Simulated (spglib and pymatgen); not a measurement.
Consider the following.

```cif
data_CoLi2Mn3O8
_chemical_formula_sum 'Li2 Mn3 Co1 O8'
_space_group_name_H-M_alt 'P 1'
_space_group_IT_number 1
_cell_length_a 5.80517
_cell_length_b 5.80517
_cell_length_c 5.79650
_cell_angle_alpha 117.652
_cell_angle_beta 117.652
_cell_angle_gamma 60.214
loop_
_space_group_symop_operation_xyz
  'x, y, z'
loop_
_atom_site_label
_atom_site_type_symbol
_atom_site_fract_x
_atom_site_fract_y
_atom_site_fract_z
_atom_site_occupancy
Li1 Li 0.88470 0.88470 0.13380 1
Li2 Li 0.11530 0.11530 0.86620 1
Mn1 Mn 0.50000 0.50000 0.00000 1
Mn2 Mn 0.00000 0.50000 0.50000 1
Mn3 Mn 0.50000 0.00000 0.50000 1
Co1 Co 0.50000 0.50000 0.50000 1
O1 O 0.75810 0.75810 0.29080 1
O2 O 0.24190 0.24190 0.70920 1
O3 O 0.74505 0.29715 0.27120 1
O4 O 0.25495 0.70285 0.72880 1
O5 O 0.70285 0.25495 0.72880 1
O6 O 0.29715 0.74505 0.27120 1
O7 O 0.73125 0.73125 0.70740 1
O8 O 0.26875 0.26875 0.29260 1
```

Question: What is the symmetry of this crystal? Give space group, standard cell and sites.

Answer: Monoclinic, point group 2/m, Pearson symbol mS28; the primitive cell holds 14 atoms. Sites, in one of the equivalent choices of origin:

Space group C2/m (No. 12); a = 10.044 Å, b = 5.824 Å, c = 5.797 Å, α = 90.00°, β = 122.44°, γ = 90.00°

| atom | site | symmetry | x | y | z |
|---|---|---|---|---|---|
| Li | 4i | m | 0.1153 | 0.0000 | 0.8662 |
| Mn | 2b | 2/m | 0.0000 | 0.5000 | 0.0000 |
| Mn | 4f | -1 | 0.2500 | 0.2500 | 0.5000 |
| Co | 2d | 2/m | 0.0000 | 0.5000 | 0.5000 |
| O | 4i | m | 0.2419 | 0.0000 | 0.7092 |
| O | 8j | 1 | 0.0211 | 0.2761 | 0.2712 |
| O | 4i | m | 0.2688 | 0.0000 | 0.2926 |

Structure: Materials Project mp-1287701, relaxed with DFT. By spglib and pymatgen, symprec 0.01 Å.
